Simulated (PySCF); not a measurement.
Gas-phase reaction: B2H6 + 2 C4H6 (butadiene) → 2 BH + 4 C2H4

Method: PySCF energies (xtb for GFN2) plus ideal-gas RRHO corrections (1 bar). † marks an energy on the PBE0/def2-TZVP geometry and frequencies; other levels use their own. CCSD(T) freezes the core. All species are closed-shell singlets. B3LYP is the form with VWN-RPA correlation. CCSD(T) isn't extrapolated to the basis-set limit; its ΔH°(298 K) is 816.4 kJ in def2-SVP and 809.4 kJ in def2-TZVPP. The harmonic model lacks anharmonicity and excited electronic states, which grow with temperature; levels with a mode under 35 cm⁻¹ are left out. Internal rotation in C4H6 (butadiene) is treated as a harmonic vibration of one conformer, which makes the entropy rough.

ΔH° and ΔS° at 298 K: B3LYP/def2-TZVP† 842 kJ, 434 J/K; CCSD(T)/def2-SVP† 816 kJ, 434 J/K; GFN2-xTB 1028 kJ, 426 J/K.

**Question.** With the heat capacities included, give log10 K (1 bar) at 500, 1000, 1200, 1600, 2000 K from B3LYP/def2-TZVP†, CCSD(T)/def2-SVP†, GFN2-xTB.

**Answer.** 
```json
[
 {"T (K)": "500", "B3LYP/def2-TZVP†": "-65.2", "CCSD(T)/def2-SVP†": "-62.6", "GFN2-xTB": "-85.1"},
 {"T (K)": "1000", "B3LYP/def2-TZVP†": "-21.4", "CCSD(T)/def2-SVP†": "-20.1", "GFN2-xTB": "-31.7"},
 {"T (K)": "1200", "B3LYP/def2-TZVP†": "-14.2", "CCSD(T)/def2-SVP†": "-13.1", "GFN2-xTB": "-22.9"},
 {"T (K)": "1600", "B3LYP/def2-TZVP†": "-5.3", "CCSD(T)/def2-SVP†": "-4.5", "GFN2-xTB": "-12.0"},
 {"T (K)": "2000", "B3LYP/def2-TZVP†": "-0.1", "CCSD(T)/def2-SVP†": "0.6", "GFN2-xTB": "-5.7"}
]
```
